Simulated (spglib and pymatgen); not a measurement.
Space group Pmmm (No. 47); a = 3.9211 Å, b = 7.6892 Å, c = 7.8651 Å, α = β = γ = 90.00°

| atom | site | symmetry | x | y | z |
|---|---|---|---|---|---|
| Ba | 2s | mm2 | 0.5000 | 0.0000 | 0.2495 |
| Tb | 2t | mm2 | 0.5000 | 0.5000 | 0.2720 |
| Co | 2m | m2m | 0.0000 | 0.2600 | 0.0000 |
| Co | 2n | m2m | 0.0000 | 0.2540 | 0.5000 |
| O | 4u | m.. | 0.0000 | 0.3029 | 0.2295 |
| O | 2p | m2m | 0.5000 | 0.2780 | 0.5000 |
| O | 2o | m2m | 0.5000 | 0.3157 | 0.0000 |
| O | 1a | mmm | 0.0000 | 0.0000 | 0.0000 |
| O | 1g | mmm | 0.0000 | 0.5000 | 0.5000 |
| O | 1c | mmm | 0.0000 | 0.0000 | 0.5000 |

### Question
Do the factor-group analysis of the Γ-point phonons.

### Answer
Point group mmm, 19 atoms in the primitive cell, 57 modes. Γ = 8Ag + 5B1g + 3B2g + 8B3g + Au + 11B1u + 11B2u + 10B3u. Acoustic: B1u + B2u + B3u. IR active: 10B1u + 10B2u + 9B3u. Raman active: 8Ag + 5B1g + 3B2g + 8B3g. Silent: Au. (Labels as in phonopy's character tables, standard setting.)

### Question
Can this crystal be polar, piezoelectric or chiral, and how many independent tensor components has it?

### Answer
* **Point group**: mmm
* **Centre of inversion**: yes
* **Chiral (Sohncke) group**: no
* **Spontaneous polarisation**: forbidden
* **Dielectric tensor**: 3 independent; non-zero ε11, ε22, ε33
* **Piezoelectric tensor**: all zero
* **Elastic tensor**: 9 independent; non-zero C11, C12, C13, C22, C23, C33, C44, C55, C66

(Cartesian frame: a along x, b in the xy plane; Voigt indices.)

The structure is the DFT-relaxed one (GGA, GGA+U or r2SCAN) of Materials Project entry mp-22456. Worked out with spglib and pymatgen to 0.01 Å.
